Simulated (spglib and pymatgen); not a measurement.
## Sr$_{2}$WO$_{5}$: one structure

Space group Pnma (No. 62); a = 7.2200 Å, b = 5.5522 Å, c = 10.9794 Å, α = β = γ = 90.00°

```csv
atom,site,symmetry,x,y,z
Sr,4c,.m.,0.0197,0.2500,0.2175
Sr,4c,.m.,0.1797,0.7500,0.4153
W,4c,.m.,0.1865,0.7500,0.0643
O,8d,1,0.1604,0.0015,0.6104
O,4a,-1,0.0000,0.0000,0.0000
O,4c,.m.,0.2260,0.2500,0.3958
O,4c,.m.,0.0395,0.7500,0.2046
```

Which reflections appear in the electron diffraction pattern down [112]?

one of each Friedel pair, out to 0.82 1/Å (kinematic intensities, thin crystal, no double diffraction; above 0.5 % of the strongest):

```json
[
 {"hkl": "1 1 -1", "g (1/Å)": "0.245", "d (Å)": "4.085", "I (%)": "12"},
 {"hkl": "2 0 -1", "g (1/Å)": "0.292", "d (Å)": "3.429", "I (%)": "32"},
 {"hkl": "2 -2 0", "g (1/Å)": "0.454", "d (Å)": "2.201", "I (%)": "11"},
 {"hkl": "3 -1 -1", "g (1/Å)": "0.462", "d (Å)": "2.165", "I (%)": "4.9"},
 {"hkl": "3 1 -2", "g (1/Å)": "0.488", "d (Å)": "2.049", "I (%)": "4.4"},
 {"hkl": "2 2 -2", "g (1/Å)": "0.490", "d (Å)": "2.043", "I (%)": "100"},
 {"hkl": "1 -3 1", "g (1/Å)": "0.565", "d (Å)": "1.769", "I (%)": "6.6"},
 {"hkl": "4 0 -2", "g (1/Å)": "0.583", "d (Å)": "1.715", "I (%)": "6.6"},
 {"hkl": "4 -2 -1", "g (1/Å)": "0.667", "d (Å)": "1.499", "I (%)": "5.7"},
 {"hkl": "4 2 -3", "g (1/Å)": "0.715", "d (Å)": "1.398", "I (%)": "96"},
 {"hkl": "5 -1 -2", "g (1/Å)": "0.738", "d (Å)": "1.354", "I (%)": "0.5"},
 {"hkl": "0 4 -2", "g (1/Å)": "0.743", "d (Å)": "1.346", "I (%)": "5.5"},
 {"hkl": "2 -4 1", "g (1/Å)": "0.777", "d (Å)": "1.287", "I (%)": "5.0"},
 {"hkl": "2 4 -3", "g (1/Å)": "0.819", "d (Å)": "1.221", "I (%)": "6.7"}
]
```

The structure is the DFT-relaxed one (GGA, GGA+U or r2SCAN) of Materials Project entry mp-772676. (spglib and pymatgen; tolerance 0.01 Å.)
